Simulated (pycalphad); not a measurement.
Computed with pycalphad from the COST 507 light-alloy database (1999), at 1 atm. The database dates from 1999; later assessments differ in places, in temperatures and in the compounds included. Kinetics are ignored, which matters at the lower temperatures.

**Al-2.03Ti (at.%): equilibrium cooling sequence**

```tsv
T (K)	phases above	phases below
1306.6	LIQUID	AL3M_D022 + LIQUID
938.0	AL3M_D022 + LIQUID	AL3M_D022 + FCC_A1
```

Changes were sought between steps of 25 K, so a narrower field can be missed.

Database names, with the compositions (at.%) that they take in these runs: AL3M_D022: Al 75 Ti 25. FCC_A1 is fcc.
